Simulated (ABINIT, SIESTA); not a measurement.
A SIESTA input for a self-consistent single point of SrAl2 (P1, 6 atoms in the cell) (DFT, GGA PBEsol, numerical atomic orbitals DZP, PseudoDojo PBEsol standard norm-conserving potentials (rewritten from UPF to PSML)):

```
# files in the folder: Sr.psml Al.psml (PseudoDojo PBEsol standard)
SystemName  SrAl2
SystemLabel sral2

NumberOfAtoms                6
NumberOfSpecies              2
%block ChemicalSpeciesLabel
  1 38 Sr
  2 13 Al
%endblock ChemicalSpeciesLabel
LatticeConstant              1.0 Bohr
%block LatticeVectors
     0.000000000    7.802197288    7.802197288
     7.802197288    0.000000000    7.802197288
     7.802197288    7.802197288    0.000000000
%endblock LatticeVectors
AtomicCoordinatesFormat      Bohr
%block AtomicCoordinatesAndAtomicSpecies
     0.053913183   -0.050121315    0.060919556  1
     3.851344032    3.834740956    3.951812927  1
     9.694152109    9.762600786    9.817809134  2
     9.774007598    5.886242909    5.727491601  2
     5.919027742    5.936208181    9.791242652  2
     5.817435331    9.740208479    5.760611928  2
%endblock AtomicCoordinatesAndAtomicSpecies

XC.functional                GGA
XC.authors                   PBEsol
PAO.BasisSize                DZP
PAO.EnergyShift              0.01 Ry
MeshCutoff                   350 Ry
%block kgrid.MonkhorstPack
    4   0   0  0.0
    0   4   0  0.0
    0   0   4  0.0
%endblock kgrid.MonkhorstPack
OccupationFunction           FD
ElectronicTemperature        50.0 meV

MaxSCFIterations             150
SCF.Mixer.Method             Pulay
SCF.Mixer.Weight             0.1
SCF.Mixer.History            8
SCF.DM.Tolerance             1.0E-04
Diag.ParallelOverK           true
WriteForces                  true
Charge.Mulliken              end
```

### Question
Write the same calculation as an input for ABINIT.

### Answer
One input that does it (others would too):

```
# SrAl2, JTH v2.0 PBE PAW
pp_dirpath "./"
pseudos "Sr.GGA_PBE-JTH.xml, Al.GGA_PBE-JTH.xml"
acell 5.8389271746 5.8389271746 5.8389271746 Angstrom
rprim
         0.0000000000    0.7071067812    0.7071067812
         0.7071067812    0.0000000000    0.7071067812
         0.7071067812    0.7071067812    0.0000000000
natom 6
ntypat 2
znucl 38 13
typat 1 1 2 2 2 2
xcart
         4.1572746280    8.2309669421    4.1609822410
         2.0380434931    2.0292575238    2.0912093425
         5.1299243751    5.1661458549    5.1953608546
         5.1721820801    3.1148656053    3.0308580308
         3.1322145918    3.1413060883    5.1813024778
         3.0784542032    5.1542963568    3.0483845533
      Angstrom
ecut 571 eV
pawecutdg 1143 eV
ixc -116133
occopt 3
tsmear 0.00183747
nband 22
kptopt 1
ngkpt 4 4 4
nshiftk 1
shiftk 0 0 0
nstep 50
tolvrs 1.0e-12
prtwf 0
prtden 0
prtvol 1
```

Basis, cutoffs, solver keys and any potentials are the target program's own. This input uses DFT, PBEsol, plane waves, PAW (JTH v2.0 PBE PAW, files made for PBE).

The starting cell comes from a database of computed structures (which also holds hypothetical and non-ambient phases and stackings), without a prior relaxation at this level. Its atoms were displaced at random from the sites of space group no. 227.
